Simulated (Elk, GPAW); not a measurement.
A GPAW input for a self-consistent single point of RuPt (P1, 2 atoms in the cell) (DFT LDA (Perdew-Wang 92), plane waves, GPAW PAW datasets LDA (gpaw-data 1.0.1)):

```python
from ase import Atoms
from ase.units import GPa
from gpaw import GPAW

atoms = Atoms(['Ru', 'Pt'],
              cell=[[2.746330, 0.000000, 0.000000],
                    [0.000000, 2.746330, 0.000000],
                    [0.000000, 0.000000, 3.914870]],
              scaled_positions=[[-0.020939, 0.002285, 0.002043],
                                [0.520939, 0.497715, 0.497957]],
              pbc=True)

calc = GPAW(mode={'name': 'pw', 'ecut': 550},
            xc='LDA',
            kpts={'size': (9, 9, 6), 'gamma': True},
            occupations={'name': 'fermi-dirac', 'width': 0.1},
            nbands=-6,
            convergence={'density': 1e-05, 'energy': 1e-05},
            symmetry={'symmorphic': False, 'tolerance': 0.0005},
            maxiter=150,
            txt='-')

atoms.calc = calc

energy = atoms.get_potential_energy()
print('Energy (eV):', round(energy, 6))
forces = atoms.get_forces()
print('Forces (eV/Ang):')
print(forces.round(5))
stress = atoms.get_stress()
print('Stress (GPa, Voigt):', (stress / GPa).round(4))
```

Problem. Write the same calculation as an input for Elk.

Solution. This is the input that was run; spellings and numerical settings could be chosen otherwise.

```
tasks
  0

xctype
  3

rgkmax
  7.5

gmaxvr
  14.0

nxlo
  2

lorbcnd
  .true.

rmtscf
  0.87

lmaxi
  3

stype
  3

swidth
  0.00367493

avec
    5.1898115478    0.0000000000    0.0000000000
    0.0000000000    5.1898115478    0.0000000000
    0.0000000000    0.0000000000    7.3980321135

atoms
  2   : nspecies
  'Ru.in'   : spfname
  1   : natoms; atposl, bfcmt below
  -0.0209390000  0.0022850000  0.0020430000    0.0 0.0 0.0
  'Pt.in'   : spfname
  1   : natoms; atposl, bfcmt below
  0.5209390000  0.4977150000  0.4979570000    0.0 0.0 0.0

ngridk
  9 9 6
```

Basis, cutoffs, solver keys and any potentials are the target program's own. This input uses DFT, LDA (PW92), all-electron FP-LAPW, Elk's shipped species files, APW+lo basis with extra local orbitals. LDA parametrisations can differ slightly between programs.

The starting cell comes from a database of computed structures (which also holds hypothetical and non-ambient phases and stackings), without a prior relaxation at this level. Its atoms were displaced at random from the sites of space group no. 123.
